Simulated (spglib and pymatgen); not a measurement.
Space group C2/m (No. 12); a = 11.910 Å, b = 3.668 Å, c = 10.118 Å, α = γ = 90.00°, β = 100.73°

| atom | site | symmetry | x | y | z |
|---|---|---|---|---|---|
| V | 4i | m | 0.2896 | 0.0000 | 0.6360 |
| V | 4i | m | 0.4120 | 0.0000 | 0.3638 |
| V | 4i | m | 0.3529 | 0.0000 | 0.0013 |
| O | 4i | m | 0.3861 | 0.0000 | 0.1961 |
| O | 4i | m | 0.1765 | 0.5000 | 0.1976 |
| O | 4i | m | 0.0633 | 0.5000 | 0.4088 |
| O | 4i | m | 0.1209 | 0.0000 | 0.6139 |
| O | 4i | m | 0.2488 | 0.0000 | 0.4072 |
| O | 2b | 2/m | 0.0000 | 0.5000 | 0.0000 |
| O | 4i | m | 0.1802 | 0.0000 | 0.0006 |

Question: Generate every atomic position in the conventional cell.

Answer: 38 atoms, in fractional coordinates:

```
atom       x       y       z
----  ------  ------  ------
V     0.2104  0.5000  0.3640
V     0.2896  0.0000  0.6360
V     0.7104  0.0000  0.3640
V     0.7896  0.5000  0.6360
V     0.0880  0.5000  0.6362
V     0.4120  0.0000  0.3638
V     0.5880  0.0000  0.6362
V     0.9120  0.5000  0.3638
V     0.1471  0.5000  0.9987
V     0.3529  0.0000  0.0013
V     0.6471  0.0000  0.9987
V     0.8529  0.5000  0.0013
O     0.1139  0.5000  0.8039
O     0.3861  0.0000  0.1961
O     0.6139  0.0000  0.8039
O     0.8861  0.5000  0.1961
O     0.1765  0.5000  0.1976
O     0.3235  0.0000  0.8024
O     0.6765  0.0000  0.1976
O     0.8235  0.5000  0.8024
O     0.0633  0.5000  0.4088
O     0.4367  0.0000  0.5912
O     0.5633  0.0000  0.4088
O     0.9367  0.5000  0.5912
O     0.1209  0.0000  0.6139
O     0.3791  0.5000  0.3861
O     0.6209  0.5000  0.6139
O     0.8791  0.0000  0.3861
O     0.2488  0.0000  0.4072
O     0.2512  0.5000  0.5928
O     0.7488  0.5000  0.4072
O     0.7512  0.0000  0.5928
O     0.0000  0.5000  0.0000
O     0.5000  0.0000  0.0000
O     0.1802  0.0000  0.0006
O     0.3198  0.5000  0.9994
O     0.6802  0.5000  0.0006
O     0.8198  0.0000  0.9994
```

Structure: Materials Project mp-18896, relaxed with DFT. Analysis: spglib and pymatgen, 0.01 Å.
